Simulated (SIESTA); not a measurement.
A relaxation of cell and atoms of Co (P6_3/mmc, 2 atoms in the cell) with SIESTA.

Level of theory: GGA PBE, numerical atomic orbitals DZP, PseudoDojo PBE standard norm-conserving potentials (rewritten from UPF to PSML) run with SIESTA.

```xyz
2
Lattice="1.2550 -2.1737 0.0000 1.2550 2.1737 0.0000 0.0000 0.0000 4.0700" Properties=species:S:1:pos:R:3 pbc="T T T"
Co     1.2550     0.7246     1.0175
Co     1.2550    -0.7246     3.0525
```
Moments meant for the start (each program seeds them in its own way; μB, in the order of the atoms Co Co): 2.0 2.0.

Reference input (self-consistent single point, DFT, GGA PBE, numerical atomic orbitals DZP, PseudoDojo PBE standard norm-conserving potentials (rewritten from UPF to PSML)): XC.functional = GGA; XC.authors = PBE; potentials = PseudoDojo PBE standard; PAO.BasisSize = DZP; PAO.EnergyShift = 0.01 Ry; MeshCutoff = 400 Ry; kgrid.MonkhorstPack = 13 13 7; OccupationFunction = FD; ElectronicTemperature = 0.136 eV; Spin = polarized; DM.InitSpin = [1 +2.00, 2 +2.00]; MaxSCFIterations = 150. This run's input differs from it in these lines:

```diff
@@ -45,2 +45,7 @@
 Diag.ParallelOverK           true
+MD.TypeOfRun                 CG
+MD.Steps                     40
+MD.MaxForceTol               0.02 eV/Ang
+MD.VariableCell              true
+MD.MaxStressTol              0.05 GPa
 WriteForces                  true
```

Output (repeated stretches shortened):

```
        iscf     Eharris(eV)        E_KS(eV)     FreeEng(eV)     dDmax    Ef(eV) dHmax(eV)
   scf:    1    -8301.234462    -8319.386011    -8319.509610  0.527220 -1.662041 12.620919
     spin moment: {S} , |S| = {        0.0        0.0    3.38759 }     3.38759
   scf:    2    -8326.124040    -8322.975061    -8323.094423  0.129745 -2.441117  8.809967
     spin moment: {S} , |S| = {        0.0        0.0    3.40505 }     3.40505
   scf:    3    -8327.125257    -8326.324898    -8326.449970  0.220130 -4.171332  0.386494
     spin moment: {S} , |S| = {        0.0        0.0    3.31194 }     3.31194
   [... lines left out ...]
     spin moment: {S} , |S| = {        0.0        0.0    3.25870 }     3.25870
   scf:   19    -8326.347425    -8326.347422    -8326.468378  0.000016 -4.125518  0.000748
     spin moment: {S} , |S| = {        0.0        0.0    3.25875 }     3.25875
   scf:   20    -8326.347426    -8326.347424    -8326.468378  0.000011 -4.125484  0.000613
     spin moment: {S} , |S| = {        0.0        0.0    3.25880 }     3.25880
   scf:   21    -8326.347427    -8326.347425    -8326.468378  0.000008 -4.125460  0.000512
     spin moment: {S} , |S| = {        0.0        0.0    3.25883 }     3.25883
SCF Convergence by DM+H criterion
max |DM_out - DM_in|         :     0.0000081672
max |H_out - H_in|      (eV) :     0.0005124101
SCF cycle converged after 21 iterations

Using DM_out to compute the final energy and forces

siesta: E_KS(eV) =            -8326.3474

siesta: E_KS - E_eggbox =     -8326.3474

siesta: Atomic forces (eV/Ang):
     1    0.000000   -0.000063    0.000000
     2    0.000000    0.000063    0.000000
   Tot    0.000000   -0.000000    0.000000
   Max    0.000063
   Res    0.000036    sqrt( Sum f_i^2 / 3N )
   Max    0.000063    constrained

Stress tensor Voigt[x,y,z,yz,xz,xy] (kbar):      127.19      126.57      148.20        0.00       -0.00        0.00
(Free)E + p*V (eV/cell)    -8328.3254
Target enthalpy (eV/cell)    -8326.4684

siesta: Stress tensor (static) (eV/Ang**3):
   [... lines left out ...]
siesta: Pressure (static):       -133.98642141  kBar
siesta: Pressure (total):       -133.98642141  kBar
No target stress found, assuming hydrostatic MD.TargetPressure.
Target stress (kBar)
outcell: Cell volume (Ang**3)        :     20.8039
        iscf     Eharris(eV)        E_KS(eV)     FreeEng(eV)     dDmax    Ef(eV) dHmax(eV)
siesta: Pressure (static):         -0.31128618  kBar
siesta: Pressure (total):         -0.31128618  kBar
outcell: Cell volume (Ang**3)        :     20.8039
siesta: FreeEng =     -8326.531024
   [... lines left out ...]
   2  7.712   0.961   0.419  -0.125   1.005   1.004   1.005   0.181   0.196
              0.181   0.671   0.666   0.681   0.666   0.671  -0.093  -0.094

             -0.097  -0.094  -0.093

mulliken: Qtot =       15.424

Mulliken Atomic Populations:
Atom #   charge [q] valence [e]      Sz [e]  Species
     1    -0.000001   17.000001    1.575695  Co
     2     0.000001   16.999999    1.575696  Co
 Total    -0.000000                3.151391
```

The run converged. 

Summary of the result:
- Free energy E − TS: -8326.5310 eV
- Fermi level (on the code's own zero): -4.19 eV
- Pressure: -0.03 GPa
- Largest force (vector length): 0.005 eV/Å
- Size of the cell's spin moment: 3.15 μB
- Site moments (μB, in the program's spheres or projections): Co 1.58, Co 1.58
- Final cell: a = b = 2.4602 Å, c = 3.9692 Å, α = β = 90.00°, γ = 120.01°
- Final volume per atom: 10.40 Å³
- Relaxation steps: 8

The starting cell has typed, rounded lattice constants, without a prior relaxation at this level. The magnetic order is the one reached from the typed start; others were not searched systematically. Values carry the incompleteness of an atom-centred basis.

Cost on one core of a shared machine: roughly 5 min.
